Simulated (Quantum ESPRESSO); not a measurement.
## Quantum ESPRESSO run on SrLa₃ (I4/mmm, 4 atoms in the cell): self-consistent single point

Level of theory: PBEsol, GBRV 1.5 ultrasoft (PBESOL) pseudopotentials (plane waves; Quantum ESPRESSO 7.5).

Input as run:

```fortran
&control
  calculation = 'scf',
  prefix = 'scf',
  outdir = './tmp/',
  pseudo_dir = './',
  tprnfor = .true.,
  tstress = .true.,
/
&system
  ibrav = 7,
  celldm(1) = 10.2702268503,
  celldm(3) = 2.009941543064,
  nat = 4,
  ntyp = 2,
  ecutwfc = 40,
  ecutrho = 200,
  occupations = 'smearing',
  smearing = 'fermi-dirac',
  degauss = 0.0073499,
/
&electrons
  conv_thr = 1.0d-10,
/
ATOMIC_SPECIES
Sr    87.6200  sr_pbesol_v1.uspp.F.UPF
La   138.9055  la_pbesol_v1.uspp.F.UPF
ATOMIC_POSITIONS angstrom
Sr    0.0000000000    0.0000000000    0.0000000000
La   -2.7173850000    0.0000000000    2.7308925000
La    0.0000000000    2.7173850000    2.7308925000
La    0.0000000000    0.0000000000    5.4617850000
K_POINTS automatic
6 6 6  0 0 0
```

Output (repeated stretches shortened):

```
     G-vector sticks info
     --------------------
     sticks:   dense  smooth     PW     G-vecs:    dense   smooth      PW
     Sum        1893    1511    477                52035    37337    6595

     bravais-lattice index     =            7
     lattice parameter (alat)  =      10.2702  a.u.
     unit-cell volume          =    1088.6632 (a.u.)^3
     number of atoms/cell      =            4
     number of atomic types    =            2
     number of electrons       =        43.00
     number of Kohn-Sham states=           26
     kinetic-energy cutoff     =      40.0000  Ry
     charge density cutoff     =     200.0000  Ry
     scf convergence threshold =      1.0E-10
     mixing beta               =       0.7000
     number of iterations used =            8  plain     mixing
     Exchange-correlation= SLA  PW   PSX  PSC
                           (   1   4  10   8   0   0   0)

     crystal axes: (cart. coord. in units of alat)
               a(1) = (   0.500000  -0.500000   1.004971 )
               a(2) = (   0.500000   0.500000   1.004971 )
               a(3) = (  -0.500000  -0.500000   1.004971 )

     reciprocal axes: (cart. coord. in units 2 pi/alat)
               b(1) = (  1.000000 -1.000000  0.000000 )
               b(2) = (  0.000000  1.000000  0.497527 )
               b(3) = ( -1.000000  0.000000  0.497527 )

     ./sr_pbesol_v1.uspp.F.UPF
     Pseudo is Ultrasoft + core correction, Zval = 10.0
     Using radial grid of  883 points,  6 beta functions with:
     Q(r) pseudized with  6 coefficients,  rinner =    1.400   1.400   1.400
                                                       1.400   1.400

     ./la_pbesol_v1.uspp.F.UPF
     Pseudo is Ultrasoft + core correction, Zval = 11.0
     Using radial grid of  995 points,  8 beta functions with:
     Q(r) pseudized with  8 coefficients,  rinner =    1.700   1.700   1.700
                                                       1.700   1.700   1.700
                                                       1.700

     atomic species   valence    mass     pseudopotential
     Sr               10.00    87.62000     Sr( 1.00)
     La               11.00   138.90550     La( 1.00)

     16 Sym. Ops., with inversion, found

   Cartesian axes

     site n.     atom                  positions (alat units)
         1        Sr     tau(   1) = (   0.0000000   0.0000000   0.0000000  )
         2        La     tau(   2) = (  -0.5000000   0.0000000   0.5024854  )
         3        La     tau(   3) = (   0.0000000   0.5000000   0.5024854  )
         4        La     tau(   4) = (   0.0000000   0.0000000   1.0049708  )

     number of k points=    30  Fermi-Dirac smearing, width (Ry)=  0.0073
                       cart. coord. in units 2pi/alat
        k(    1) = (   0.0000000   0.0000000   0.0000000), wk =   0.0092593
        k(    2) = (  -0.1666667   0.0000000   0.0829212), wk =   0.0740741
        k(    3) = (  -0.3333333   0.0000000   0.1658423), wk =   0.0740741
   [... 27 lines left out ...]

     Dense  grid:    52035 G-vectors     FFT dimensions: (  60,  60,  60)

     Smooth grid:    37337 G-vectors     FFT dimensions: (  54,  54,  54)

     Initial potential from superposition of free atoms

     starting charge      42.8811, renormalised to      43.0000

     negative rho (up, down):  2.925E-01 0.000E+00

     Self-consistent Calculation

     iteration #  1     ecut=    40.00 Ry     beta= 0.70
     Davidson diagonalization with overlap
     ethr =  1.00E-02,  avg # of iterations =  2.0

     Threshold (ethr) on eigenvalues was too large:
     Diagonalizing with lowered threshold

     Davidson diagonalization with overlap
     ethr =  3.32E-04,  avg # of iterations =  2.3

     negative rho (up, down):  2.578E-01 0.000E+00

     total energy              =    -376.52925826 Ry
     estimated scf accuracy    <       0.14221778 Ry

     iteration #  2     ecut=    40.00 Ry     beta= 0.70
     Davidson diagonalization with overlap
     ethr =  3.31E-04,  avg # of iterations =  6.5

     negative rho (up, down):  2.582E-01 0.000E+00

     total energy              =    -376.55513229 Ry
     estimated scf accuracy    <       0.15743908 Ry

     iteration #  3     ecut=    40.00 Ry     beta= 0.70
     Davidson diagonalization with overlap
     ethr =  3.31E-04,  avg # of iterations =  4.7

     negative rho (up, down):  2.561E-01 0.000E+00

     total energy              =    -376.58501433 Ry
     estimated scf accuracy    <       0.01193884 Ry

   [... 8 blocks of this kind left out ...]

     iteration # 12     ecut=    40.00 Ry     beta= 0.70
     Davidson diagonalization with overlap
     ethr =  1.30E-12,  avg # of iterations =  6.1

     negative rho (up, down):  2.506E-01 0.000E+00

     total energy              =    -376.58968557 Ry
     estimated scf accuracy    <          1.5E-10 Ry

     iteration # 13     ecut=    40.00 Ry     beta= 0.70
     Davidson diagonalization with overlap
     ethr =  3.59E-13,  avg # of iterations =  4.5

     negative rho (up, down):  2.506E-01 0.000E+00

     End of self-consistent calculation

          k = 0.0000 0.0000 0.0000 (  4685 PWs)   bands (ev):

   -25.9928 -23.6740 -23.5369 -23.5357  -8.1781  -8.1197  -8.1197  -7.5228
    -7.4750  -7.4750  -7.2678  -7.2678  -7.1888  -6.8752  -6.8752  -6.8627
     5.9595   7.7890   8.4553   8.5479   9.0619   9.6272   9.6272  10.0454
    10.0454  10.6626

          k =-0.1667 0.0000 0.0829 (  4672 PWs)   bands (ev):

   -25.9926 -23.6641 -23.5425 -23.5403  -8.1646  -8.1241  -8.1148  -7.5726
    -7.4500  -7.3979  -7.2999  -7.2719  -7.1285  -6.9503  -6.9060  -6.8729
     6.2541   8.0003   8.6206   8.6464   9.0321   9.3586   9.4407  10.0030
    10.2112  10.5200

   [... 28 blocks of this kind left out ...]

     the Fermi energy is     9.3650 ev

!    total energy              =    -376.58968558 Ry
     estimated scf accuracy    <          1.5E-11 Ry
     smearing contrib. (-TS)   =      -0.01702118 Ry
     internal energy E=F+TS    =    -376.57266440 Ry

     The total energy is F=E-TS. E is the sum of the following terms:
     one-electron contribution =     -40.95417455 Ry
     hartree contribution      =      34.96794943 Ry
     xc contribution           =    -164.40122801 Ry
     ewald contribution        =    -206.18521127 Ry

     convergence has been achieved in  13 iterations

     negative rho (up, down):  2.506E-01 0.000E+00

     Forces acting on atoms (cartesian axes, Ry/au):

     atom    1 type  1   force =     0.00000000    0.00000000   -0.00000000
   [... zero for the other atoms too ...]

     Total force =     0.000000     Total SCF correction =     0.000000

     negative rho (up, down):  2.506E-01 0.000E+00
          total   stress  (Ry/bohr**3)                   (kbar)     P=      -15.04
  -0.00010129  -0.00000000  -0.00000000          -14.90       -0.00       -0.00
   0.00000000  -0.00010129   0.00000000            0.00      -14.90        0.00
   0.00000000   0.00000000  -0.00010407            0.00        0.00      -15.31

   JOB DONE.
```

The run converged in 13 iterations.

The starting cell comes from a database of computed structures (which also holds hypothetical and non-ambient phases and stackings), without a prior relaxation at this level.

Cost on one core of a shared machine: roughly 3 min.
